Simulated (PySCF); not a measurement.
Gas-phase reaction: GeO2 + GeF4 = 2 GeO + 2 F2

Method: PySCF energies plus ideal-gas RRHO corrections (1 bar). † marks an energy on the PBE0/def2-TZVP geometry and frequencies. MP2 freezes the core. All species are closed-shell singlets. Ge: all electrons, no relativistic terms. GeO2: computed as isolated molecules; such fragments, hydroxides, amides, oligomers or adducts are transient or little studied in the gas. MP2 isn't extrapolated to the basis-set limit.

ωB97M-V/def2-TZVP† gives ΔH°(298 K) = 1212 kJ.

Problem. What do MP2/def2-TZVPP†, BLYP/def2-TZVP†, PBE0/def2-SVP† give?

Solution. MP2/def2-TZVPP†: 1314 kJ; BLYP/def2-TZVP†: 1102 kJ; PBE0/def2-SVP†: 1190 kJ. For scale, ΔH°(298 K) is 1212 kJ at this level, 1239 kJ at ωB97X-V/def2-TZVP†, and runs from 842 to 1340 kJ over the 20 levels computed.
